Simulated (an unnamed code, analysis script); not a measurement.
# MnSb: E(q) by the generalised Bloch theorem

Aim: the energy of MnSb as its moments wind into spirals of wavevector q.

Method: PBEsol, PAW set soft_1 (files made for PBE), in the unnamed code.

The database entry behind the starting cell differs from later determinations by our own check (a about 0.5 % long), so it need not match the best structure at ambient conditions.

## Step 1: The structure

The structure is hexagonal, space group P6_3/mmc (No. 194). Conventional cell: a = 4.150 Å, b = 4.150 Å, c = 5.780 Å, α = 90.00°, β = 90.00°, γ = 120.00°. Mn has 6 Sb at 2.80 Å and 2 Mn at 2.89 Å nearest. Sb has 6 Mn at 2.80 Å nearest. Farther neighbours are not listed.

The cell of this run holds 4 atoms, 2 of them with a starting moment; values «a cell» refer to the cell of the run in question.

## Step 2: Collinear start 1: ferro ++

The order that a run ends on hangs on its start, so several orders are typed and the lowest is carried on.

File input.yaml:

```yaml
crystal:
  lattice:
    - [4.15, 0.0, 0.0]
    - [-2.075, 3.5940054257, 0.0]
    - [0.0, 0.0, 5.78]
  atoms:
    - { symbol: Mn, position: [0.0, 0.0, 0.0], spin: 3.5 }
    - { symbol: Mn, position: [0.0, 0.0, 0.5], spin: 3.5 }
    - { symbol: Sb, position: [0.3333333333, 0.6666666667, 0.25] }
    - { symbol: Sb, position: [0.6666666667, 0.3333333333, 0.75] }
magnetization:
  spin_polarized: true
kpoints:
  mp_grid: { grid: [8, 8, 6] }
hamiltonian:
  xc: pbesol
  pseudopotentials: { kind: paw, paw: { folder: soft_1 }, xc_functional: pbe }
scf:
  occupations: { method: fermi_dirac, width: 0.05 }
  max_iter: 120
  convergence: { dr2_threshold: 1.0e-08 }
  lower_state_search: "off"
output:
  write_density: true
  write_potential: true
  elf: true
  volumetric_format: npy
```

On the command line:

```console
$ dft run input.yaml --threads 1 --pin off --max-ram 2048MiB --backend cpu --events-out ev --progress --plain --runs-dir out
```

Numbers of over 12 decimals in the logs are rounded to 6 here.

The log of the run:

```text
Engine: dft, aarch64-unknown-linux-gnu
Pseudopotentials: kind: paw
Pseudopotential: Mn, paw, valence charge 15, recommended cutoff 420 eV (normal), soft_1/Mn.paw
Pseudopotential: Sb, paw, valence charge 15, recommended cutoff 420 eV (normal), soft_1/Sb.paw
Functional definition: PBEsol
  exchange = pbesol_x
  correlation = pbesol_c
Crystal: 4 atoms, lattice volume = 86.209 Å³
Basis set: ecut = 420 eV, 1657 PW (Γ)
Bands: 41, of which v1, the nominal top of the filled ones, is band 30 counted from 1 (29 counted from 0)
Symmetry: 24 space group operations
Space group: P63/mmc (ITA 194), of the structure as read, at distance tolerance 4.4e-5 Å
Magnetic group: BNS 194.263 (UNI 1493), of the structure as read, at distance tolerance 4.4e-5 Å
k-points: 40 of 384
Non-local potential: Mn, projectors of the file, l = 0: 3, l = 1: 2, l = 2: 3, l = 3: 1
Non-local potential: Sb, projectors of the file, l = 0: 2, l = 1: 2, l = 2: 2, l = 3: 1
PAW form: soft (Blöchl's): semilocal exchange-correlation on the pseudo side does not see the compensation charge
PAW frozen core: Mn, regenerated for the run's functional, and the local potential with it (the file was generated under x = pbe(κ = 0.804, μ = 0.219515), c = pbe(β = 0.066725))
PAW frozen core: Sb, regenerated for the run's functional, and the local potential with it (the file was generated under x = pbe(κ = 0.804, μ = 0.219515), c = pbe(β = 0.066725))
PAW one-centre angular grid: Mn, 590 points (default); XC on 64 Gauss nodes
PAW one-centre angular grid: Sb, 590 points (default); XC on 64 Gauss nodes
Initial density: superposition of atomic densities (chi_scale 0.1, normalization cell)
Starting moments: Σ|m| = 7 μB on 2 of 4 sites
Initial wavefunctions: pseudopotential atomic-orbital guess
Functional: x = pbesol(κ = 0.804, μ = 0.123457), c = pbesol(β = 0.046)
SCF iter   1: F=—  HF=-20554.136474 eV  |F-HF|=—  |Δ(HF+E_count)|=         —  Δρ=3.95e-2 (↑3.38e-2 ↓3.95e-2)  dr2=5.82e0  dr2_m=7.05e-2  M=6.138 μB ∫|m|=6.818 μB  β_m=0.30  ethr=3.10e-3  ⟨swp⟩=6.8  Hψ=13245  notcnv=0  defer=6
preconditioner: auto → Kerker (q_TF=auto, 2.568 Å⁻¹)  [metal: Δε(μ)=0.006 eV  Ē_g=7.317 eV  σ=0.050 eV  W_gap=0.03  n_scr=22 (ndim 8)  ℏωp=19.6 eV  f_vac=0.000  D(μ)=2.40/eV (n_scr^D=22)]
spin=Collinear: Kerker preconditioning applied to the charge; magnetization (m = ρ↑ − ρ↓) channel mixes plain (no charge-response kernel on spin).
SCF iter   2: F=—  HF=-20553.634039 eV  |F-HF|=—  |Δ(HF+E_count)|=   5.02e-1  Δρ=1.24e-2 (↑1.06e-2 ↓1.24e-2)  dr2=5.50e-1  dr2_m=3.22e-2  M=6.401 μB ∫|m|=7.117 μB  β_m=0.30  ethr=3.10e-3  ⟨swp⟩=2.2  Hψ=5126  notcnv=0  defer=217
Mixer restart at iter 2: flushing history
spin-set hold released at iteration 2 (the charge has settled, or the pull on large starting moments outlasts its swing): the magnetisation degrees of freedom join the quasi-Newton model from the next iteration; the mixer history was flushed
SCF iter   3: F=—  HF=-20553.573436 eV  |F-HF|=—  |Δ(HF+E_count)|=   6.06e-2  Δρ=9.62e-3 (↑8.80e-3 ↓9.62e-3)  dr2=4.21e-1  dr2_m=1.95e-2  M=6.416 μB ∫|m|=7.164 μB  β_m=0.65  ethr=9.16e-4  ⟨swp⟩=2.0  Hψ=3894  notcnv=0  defer=216
SCF iter   4: F=—  HF=-20553.554912 eV  |F-HF|=—  |Δ(HF+E_count)|=   1.85e-2  Δρ=1.43e-2 (↑9.75e-3 ↓1.43e-2)  dr2=3.97e-1  dr2_m=7.18e-3  M=6.630 μB ∫|m|=7.408 μB  β_m=0.50  ethr=7.02e-4  ⟨swp⟩=2.5  Hψ=4711  notcnv=0  defer=216
SCF iter   5: F=—  HF=-20553.499047 eV  |F-HF|=—  |Δ(HF+E_count)|=   5.59e-2  Δρ=4.93e-3 (↑2.78e-3 ↓4.93e-3)  dr2=1.82e-2  dr2_m=9.38e-3  M=6.601 μB ∫|m|=7.418 μB  β_m=0.75  ethr=6.62e-4  ⟨swp⟩=2.1  Hψ=4978  notcnv=0  defer=218
SCF iter   6: F=—  HF=-20553.500747 eV  |F-HF|=—  |Δ(HF+E_count)|=   1.70e-3  Δρ=1.87e-3 (↑1.87e-3 ↓1.82e-3)  dr2=1.08e-2  dr2_m=3.26e-5  M=6.665 μB ∫|m|=7.506 μB  β_m=0.80  ethr=3.03e-5  ⟨swp⟩=2.0  Hψ=4677  notcnv=0  defer=220
SCF iter   7: F=—  HF=-20553.500406 eV  |F-HF|=—  |Δ(HF+E_count)|=   3.42e-4  Δρ=7.10e-4 (↑7.10e-4 ↓6.37e-4)  dr2=1.61e-3  dr2_m=4.29e-6  M=6.669 μB ∫|m|=7.509 μB  β_m=0.90  ethr=1.80e-5  ⟨swp⟩=2.0  Hψ=3815  notcnv=0  defer=220
SCF iter   8: F=—  HF=-20553.500275 eV  |F-HF|=—  |Δ(HF+E_count)|=   1.31e-4  Δρ=1.98e-4 (↑1.60e-4 ↓1.98e-4)  dr2=1.18e-4  dr2_m=1.03e-6  M=6.675 μB ∫|m|=7.514 μB  β_m=0.95  ethr=2.68e-6  ⟨swp⟩=1.9  Hψ=3509  notcnv=0  defer=220
SCF iter   9: F=—  HF=-20553.500274 eV  |F-HF|=—  |Δ(HF+E_count)|=   1.31e-6  Δρ=5.70e-5 (↑5.70e-5 ↓2.62e-5)  dr2=4.94e-6  dr2_m=5.33e-7  M=6.674 μB ∫|m|=7.513 μB  β_m=0.98  ethr=1.97e-7  ⟨swp⟩=1.9  Hψ=3658  notcnv=0  defer=220
SCF iter  10: F=—  HF=-20553.500273 eV  |F-HF|=—  |Δ(HF+E_count)|=   2.68e-7  Δρ=1.80e-5 (↑6.70e-6 ↓1.80e-5)  dr2=4.71e-7  dr2_m=8.01e-8  M=6.674 μB ∫|m|=7.512 μB  β_m=0.99  ethr=8.23e-9  ⟨swp⟩=2.1  Hψ=3980  notcnv=0  defer=220
SCF iter  11: F=—  HF=-20553.500273 eV  |F-HF|=—  |Δ(HF+E_count)|=   2.69e-8  Δρ=2.45e-6 (↑2.45e-6 ↓1.81e-6)  dr2=1.00e-8  dr2_m=8.12e-10  M=6.674 μB ∫|m|=7.512 μB  β_m=0.98  ethr=7.85e-10  ⟨swp⟩=2.0  Hψ=3664  notcnv=0  defer=220
SCF iter  12: F=-20553.500273 eV  HF=-20553.500273 eV  |F-HF|=3.86e-10  |Δ(HF+E_count)|=   1.77e-9  Δρ=5.20e-7 (↑4.18e-7 ↓5.20e-7)  dr2=7.47e-10  dr2_m=1.27e-11  M=6.674 μB ∫|m|=7.512 μB  ethr=1.67e-11  ⟨swp⟩=9.2  Hψ=10003  notcnv=0
SCF 1 converged in 12 iterations: F = -20553.500273 eV  dr2 = 7.47e-10
  greatest PAW one-centre occupation: 1.000 electrons in one spin orbital (limit 2), on the Mn atom at site 0 (counted from 0), in its partial waves of l = 0
SCF converged after 12 iterations
Magnetization: 6.6737 μB (33.3368 up, 26.6632 down)
Absolute magnetization: 7.5189 μB (∫|ρ↑−ρ↓|, with the PAW one-centre terms)
Spin contamination: 0.3199 ħ² per cell (⟨S²⟩ above its minimum at these occupations)
Per-site moments (μB) at R_I (Å): [(3.410140, 1.154179), (3.410140, 1.154179), (-0.122315, 1.154179), (-0.122315, 1.154179)]
Free energy (F): -20553.500273 eV
Harris-Foulkes:  -20553.500273 eV  (|F-HF|=3.86e-10)
Internal energy: -20553.477005 eV  (E = F + TS)
E sigma→0 (E₀):  -20553.488639 eV
Entropy (-TS):   -0.023268 eV (-5.817 meV/atom)
Fermi energy:    12.020778 eV
--- Per-component energies (eV) ---
  E_band       = -834.985898
  E_kinetic    = 957.634817
  E_local      = -7845.418889  (includes V_loc(G=0)·N_el)
  E_nonlocal   = 1714.907740
  E_hartree    = 3110.622569
  E_xc         = -408.901418
  E_vxc        = -454.482570  (∫ρ·V_xc dr)
  E_paw        = -11541.150605  (= ΣΔE_a)
  E_vpaw       = -1428.871534  (= ΣTr[D̂ρ^β])
  E_aug_tail   = 0.000469  (compensation charges beyond the density's cutoff)
  E_ewald      = -6542.174698
  E_core_change = 1.003011  (= ΣΔE_core)
  E_smearing   = -0.023268  (= −TS)
  E_closure    = 0.000000  (closes the sum)
  Σ components = -20553.500273   (vs F -20553.500273, Δ=0.00e0)
--- Band table (eV; the first three rows and the last of 80) ---
  k-point 0 ↑: bands = [... 26 lower, 9.4438, 9.4438, 10.1805, 10.1805, 11.5334, 12.4776, 12.4776, 14.2773, ... 7 higher]
  k-point 1 ↑: bands = [... 26 lower, 9.3516, 9.3516, 10.0365, 10.0365, 11.3992, 12.7089, 12.7089, 13.8055, ... 7 higher]
  k-point 2 ↑: bands = [... 26 lower, 9.3213, 9.3213, 9.7654, 9.7654, 11.1748, 12.4627, 13.2165, 13.2165, ... 7 higher]
  k-point 39 ↓: bands = [... 26 lower, 12.4651, 12.4651, 12.7298, 12.7298, 13.0495, 13.0495, 13.4519, 13.4519, ... 7 higher]
```

It took 16 s on 1 thread of Arm Neoverse V2, shared host; peak memory 0.44 GiB.

It ends ferromagnetic on the main sites, with smaller opposed moments on others, with 3.41 μB on the largest site.

## Step 3: Collinear start 2: antiferro +-

A self-consistent run from these starting moments shows which magnetic state they lead to.

input.yaml, the sections that differ from step 2:

```yaml
crystal:
  lattice:
    - [4.15, 0.0, 0.0]
    - [-2.075, 3.5940054257, 0.0]
    - [0.0, 0.0, 5.78]
  atoms:
    - { symbol: Mn, position: [0.0, 0.0, 0.0], spin: 3.5 }
    - { symbol: Mn, position: [0.0, 0.0, 0.5], spin: -3.5 }
    - { symbol: Sb, position: [0.3333333333, 0.6666666667, 0.25] }
    - { symbol: Sb, position: [0.6666666667, 0.3333333333, 0.75] }
# magnetization, kpoints, hamiltonian, scf: as in step 2
# output: removed
```

The log of the run:

```text
[...]
Crystal: 4 atoms, lattice volume = 86.209 Å³
Basis set: ecut = 420 eV, 1657 PW (Γ)
Bands: 41, of which v1, the nominal top of the filled ones, is band 30 counted from 1 (29 counted from 0)
Symmetry: 12 space group operations
[...]
k-points: 50 of 384
[...]
Starting moments: Σ|m| = 7 μB on 2 of 4 sites
[...]
Absolute magnetization: 7.2706 μB (∫|ρ↑−ρ↓|, with the PAW one-centre terms)
[...]
Per-site moments (μB) at R_I (Å): [(3.364086, 1.154179), (-3.364083, 1.154179), (-5.216508035446298e-7, 1.154179), (-5.216508038005165e-7, 1.154179)]
Free energy (F): -20553.282312 eV
[...]
Internal energy: -20553.248494 eV  (E = F + TS)
E sigma→0 (E₀):  -20553.265403 eV
Entropy (-TS):   -0.033818 eV (-8.454 meV/atom)
Fermi energy:    11.969508 eV
[...]
[key lines of the parts left out:]
SCF converged after 13 iterations
Magnetization: 0.0000 μB (30.0000 up, 30.0000 down)
```

Elapsed: 17 s, on 1 thread; peak memory 0.49 GiB.

It ends antiferromagnetic, with 3.36 μB on the largest site.

## Step 4: The collinear states

```
 typed order  atoms                           final state  energy (meV/atom)  largest moment (μB)
    ferro ++      4  ferromagnetic, small opposed moments               0.00                 3.41
antiferro +-      4                     antiferromagnetic              54.49                 3.36
```

The session goes on from the lowest state with moments found, typed ferro ++.

Spin moment in the atom's sphere by atom:

```
atom  spin moment in the atom's sphere (μB)
 Mn1                                   3.41
 Mn2                                   3.41
 Sb3                                  -0.12
 Sb4                                  -0.12
```

Tables count atoms from 1; parts of the log count from 0.

## Step 5: Denser mesh

Levels at the Fermi energy are partly filled, so moments and energy differences can hang on the k-mesh, and the state is solved again on a denser one.

input.yaml, the sections that differ from step 3:

```yaml
crystal:
  lattice:
    - [4.15, 0.0, 0.0]
    - [-2.075, 3.5940054257, 0.0]
    - [0.0, 0.0, 5.78]
  atoms:
    - { symbol: Mn, position: [0.0, 0.0, 0.0], spin: 3.41 }
    - { symbol: Mn, position: [0.0, 0.0, 0.5], spin: 3.41 }
    - { symbol: Sb, position: [0.3333333333, 0.6666666667, 0.25] }
    - { symbol: Sb, position: [0.6666666667, 0.3333333333, 0.75] }
kpoints:
  mp_grid: { grid: [11, 11, 7] }
basis:
  ecutwfc: 420.0
checkpoint:
  read: start
  write: ck
  compress: false
  write_wavefunctions: false
  write_every: 100000
# magnetization, hamiltonian, scf: as in step 3
```

On the command line:

```console
$ dft run input.yaml --threads 4 --pin off --max-ram 8192MiB --backend cpu --events-out ev --progress --plain --runs-dir out
```

The log of the run:

```text
[...]
Absolute magnetization: 7.5450 μB (∫|ρ↑−ρ↓|, with the PAW one-centre terms)
[...]
Per-site moments (μB) at R_I (Å): [(3.426527, 1.154179), (3.426527, 1.154179), (-0.119180, 1.154179), (-0.119180, 1.154179)]
Free energy (F): -20553.505392 eV
[...]
Internal energy: -20553.486949 eV  (E = F + TS)
E sigma→0 (E₀):  -20553.496170 eV
Entropy (-TS):   -0.018442 eV (-4.611 meV/atom)
Fermi energy:    12.017061 eV
[...]
[key lines of the parts left out:]
SCF converged after 8 iterations
Magnetization: 6.7253 μB (33.3626 up, 26.6374 down)
```

It took 5.1 s on 4 threads; peak memory 0.57 GiB.

Spin moment in the atom's sphere by atom:

```
atom  spin moment in the atom's sphere (μB)
 Mn1                                   3.43
 Mn2                                   3.43
 Sb3                                  -0.12
 Sb4                                  -0.12
```

The run ends ferromagnetic on the main sites, with smaller opposed moments on others, with a net moment of 6.72 μB a cell.

Each spiral starts from these moments, tilted 90° from the rotation axis z (a flat spiral), with their directions locked in the turning frame; energies are taken at the locked directions, corrected for the field of the lock. Spin–orbit coupling is switched off, so the energy does not depend on how the axis lies in the crystal. The folder named start holds the saved collinear state, from which each run begins.

The runs on spinors take the mesh 12×12×8.

## Step 6: q = (0, 0, 0)

The reference is the same input at q = 0, so that basis and exchange-correlation form match those at other q. Every q is chosen so that q/2 is a mesh vector: every spiral then samples the k-points of q = 0, and much mesh noise cancels.

input.yaml, the sections that differ from step 5:

```yaml
crystal:
  lattice:
    - [4.15, 0.0, 0.0]
    - [-2.075, 3.5940054257, 0.0]
    - [0.0, 0.0, 5.78]
  atoms:
    - { symbol: Mn, position: [0.0, 0.0, 0.0], spin: 3.43, spin_axis: [1.0, 0.0, 0.0] }
    - { symbol: Mn, position: [0.0, 0.0, 0.5], spin: 3.43, spin_axis: [1.0, 0.0, 0.0] }
    - { symbol: Sb, position: [0.3333333333, 0.6666666667, 0.25] }
    - { symbol: Sb, position: [0.6666666667, 0.3333333333, 0.75] }
kpoints:
  mp_grid: { grid: [12, 12, 8] }
magnetization:
  noncollinear: true
  spin_spiral: { q: [0.0, 0.0, 0.0] }
  spin_locking: { lock_directions: true }
checkpoint:
  read: start
# hamiltonian, scf, basis: as in step 5
```

On the command line:

```console
$ dft run input.yaml --threads 2 --pin off --max-ram 4096MiB --backend cpu --events-out ev --progress --plain --runs-dir out
```

The log of the run:

```text
Warning: magnetization.spin_spiral: disabling space-group detection — beside a Hubbard shell, its report or a lock it is not worked out which of the operations that keep the spiral keep those too, and one that does not would average them into another order's, and files of the run's orbitals state none, so no spatial operation reduces the k-mesh or symmetrises the density; of a planar spiral with no Hubbard correction or report and no files of its own orbitals, on a mesh that holds points beside their negatives, k and −k, whose spinors are each other's conjugates with the components exchanged, are solved as one point, and the moment along z is held at nought; [rest of the remark cut]
Warning: checkpoint.read: spin treatment differs: saved collinear, current noncollinear; the saved charge density seeds this run and the saved magnetisation is carried along the axis that this deck's starting moments share; the saved density holds an absolute magnetisation of 7.5e0 μB; saved orbitals and DFT+U occupations are not carried; the saved PAW projector densities are carried along that axis
Warning: checkpoint.read: magnetization.spin_spiral differs: saved none, current q = [0, 0, 0]; the saved state is no spin spiral's: the SCF starts from none of its orbitals and from its density, each atom's moment turned about z as a whole to its place on this deck's spiral. A spiral's own state at q: [0, 0, 0] serves better
[...]
Crystal: 4 atoms, lattice volume = 86.209 Å³
Basis set: ecut = 420 eV, 1657 PW (Γ)
Bands: 72, of which v1, the nominal top of the filled ones, is band 60 counted from 1 (59 counted from 0)
Symmetry: 1 space group operations
k-points: 580 of 1152
Spin spiral: q = (0, 0, 0) of the reciprocal vectors; moments are told in the frame that turns with it, a site's in that at the site
[...]
SCF iter   1: F=-20553.506027 eV  HF=-20553.506049 eV  |F-HF|=2.15e-5  |Δ(HF+E_count)|=         —  Δρ=1.95e-4  dr2=3.27e-5  dr2_m=7.48e-6  ethr=1.36e-7  |M|=6.71e0 ∫|m|=7.54e0 μB  |m|>n=0.0e0 m-floor=0.0e0 τ_xc=4.7e-8 mc-row=0.0e0  β_m=0.30  ⟨swp⟩=3.9  Hψ=252480  notcnv=0
[...]
spin=Noncollinear: Kerker preconditioning applied to the charge; magnetization (m_x, m_y, m_z) channels mix plain (no charge-response kernel on spin).
SCF iter   2: F=-20553.506049 eV  HF=-20553.506048 eV  |F-HF|=6.94e-7  |Δ(HF+E_count)|=   6.82e-7  Δρ=1.48e-4  dr2=3.61e-6  dr2_m=4.35e-6  ethr=5.46e-8  |M|=6.71e0 ∫|m|=7.54e0 μB  |m|>n=0.0e0 m-floor=0.0e0 τ_xc=4.5e-8 mc-row=0.0e0  β_m=0.40  ⟨swp⟩=2.0  Hψ=49912  notcnv=0
[...]
SCF iter   5: F=-20553.506051 eV  HF=-20553.506051 eV  |F-HF|=2.23e-9  |Δ(HF+E_count)|=   1.80e-9  Δρ=2.89e-6  dr2=8.20e-9  dr2_m=1.13e-9  ethr=1.67e-11  |M|=6.71e0 ∫|m|=7.54e0 μB  |m|>n=0.0e0 m-floor=0.0e0 τ_xc=1.3e-8 mc-row=0.0e0  ⟨swp⟩=2.5  Hψ=122979  notcnv=0
SCF 1 converged in 5 iterations: F = -20553.506051 eV  dr2 = 8.20e-9
[...]
SCF converged after 5 iterations
Stability not checked: this state was not tested for a lower state beside it, because a magnetisation constraint still acts at the end of the SCF (magnetization_constraint; see scf.lower_state_search)
Magnetization: |M| = 6.7138 μB,  M = (+6.7138, -0.0000, +0.0000) μB
Absolute magnetization: 7.5442 μB (∫|m|, with the PAW one-centre terms)
  site 0: m = (+3.4245, -0.0000, +0.0000) μB, |m| = 3.4245 μB  (R = 1.15 Å)
  site 1: m = (+3.4245, -0.0000, +0.0000) μB, |m| = 3.4245 μB  (R = 1.15 Å)
  site 2: m = (-0.1207, +0.0000, +0.0000) μB, |m| = 0.1207 μB  (R = 1.15 Å)
  site 3: m = (-0.1207, +0.0000, +0.0000) μB, |m| = 0.1207 μB  (R = 1.15 Å)
--- Magnetisation constraints (ε_frz = 1.0e-4 eV) ---
  site  kind           target                            achieved (μB)             |Δ|max (μB)  g (eV/μB)                  λ_eff  esc  ok   flags
  0     per_site_axis  ê (+1.000, +0.000, +0.000) ≥0.00  (+3.424, -0.000, +0.000)  3.92e-7      (+0.0e0, -7.8e-7, +0.0e0)  1.000  0    yes
  1     per_site_axis  ê (+1.000, +0.000, +0.000) ≥0.00  (+3.424, -0.000, +0.000)  6.90e-7      (+0.0e0, -1.4e-6, +0.0e0)  1.000  0    yes
Free energy (F): -20553.506051 eV
[...]
Internal energy: -20553.488945 eV  (E = F + TS)
E sigma→0 (E₀):  -20553.497498 eV
Entropy (-TS):   -0.017106 eV (-4.276 meV/atom)
Fermi energy:    12.010288 eV
[...]
```

Elapsed: 5.6 min, on 2 threads; peak memory 3.6 GiB.

The largest moment is 3.42 μB, against 3.43 μB in the collinear run.

## Step 7: q = (0, 0, 0.25)

Only q changes. The cell stays that of the crystal, since the generalised Bloch theorem carries the rotation from cell to cell.

input.yaml, as its differences from that of step 6:

```diff
@@ -24,3 +24,3 @@
   noncollinear: true
-  spin_spiral: { q: [0.0, 0.0, 0.0] }
+  spin_spiral: { q: [0.0, 0.0, 0.25] }
   spin_locking: { lock_directions: true }
```

The log of the run:

```text
[...]
Crystal: 4 atoms, lattice volume = 86.209 Å³
Basis set: ecut = 420 eV, 1657 PW (Γ)
Bands: 72, of which v1, the nominal top of the filled ones, is band 60 counted from 1 (59 counted from 0)
Symmetry: 1 space group operations
k-points: 580 of 1152
[...]
SCF iter   9: F=-20553.468570 eV  HF=-20553.468570 eV  |F-HF|=1.44e-9  |Δ(HF+E_count)|=  8.22e-10  Δρ=1.39e-6  dr2=1.75e-9  dr2_m=2.27e-11  ethr=1.67e-11  |M|=6.65e0 ∫|m|=7.49e0 μB  |m|>n=0.0e0 m-floor=0.0e0 τ_xc=2.8e-2 mc-row=0.0e0  ⟨swp⟩=2.6  Hψ=79815  notcnv=0
SCF 1 converged in 9 iterations: F = -20553.468570 eV  dr2 = 1.75e-9
[...]
SCF converged after 9 iterations
[...]
Magnetization: |M| = 6.6533 μB,  M = (+6.6533, +0.0000, +0.0000) μB
Absolute magnetization: 7.4921 μB (∫|m|, with the PAW one-centre terms)
  site 0: m = (+3.3951, +0.0000, +0.0000) μB, |m| = 3.3951 μB  (R = 1.15 Å)
  site 1: m = (+3.3951, +0.0000, +0.0000) μB, |m| = 3.3951 μB  (R = 1.15 Å)
  site 2: m = (-0.1088, -0.0000, +0.0000) μB, |m| = 0.1088 μB  (R = 1.15 Å)
  site 3: m = (-0.1088, -0.0000, +0.0000) μB, |m| = 0.1088 μB  (R = 1.15 Å)
--- Magnetisation constraints (ε_frz = 1.0e-4 eV) ---
[...]
0     per_site_axis  ê (+1.000, +0.000, +0.000) ≥0.00  (+3.395, +0.000, +0.000)  1.27e-6      (+0.0e0, +2.5e-6, +0.0e0)  1.000  0    yes
  1     per_site_axis  ê (+1.000, +0.000, +0.000) ≥0.00  (+3.395, +0.000, +0.000)  1.41e-6      (+0.0e0, +2.8e-6, +0.0e0)  1.000  0    yes
Free energy (F): -20553.468570 eV
[...]
Internal energy: -20553.448502 eV  (E = F + TS)
E sigma→0 (E₀):  -20553.458536 eV
Entropy (-TS):   -0.020068 eV (-5.017 meV/atom)
Fermi energy:    12.040399 eV
[...]
```

Wall time 7.5 min (2 threads); peak memory 3.6 GiB.

The energy of the cell lies 37.5 meV above that at q = 0, and the largest moment is 3.40 μB against 3.42 μB.

(Part 1 of 2 ends here.)

[Logs and program files are shortened in this print: banners, set-up blocks, solver, clock and traceback lines can be left out without a mark of their own.]

[Logs are printed without paths, hosts, clocks, repeated set-up lines and the standing remarks that a program may print on its own settings, such as how far it seeks lower states.]

[Hosts, paths, dates, database ids (printed as entryN), source tags and the programs' standing remarks are cut or masked in the printed files.]
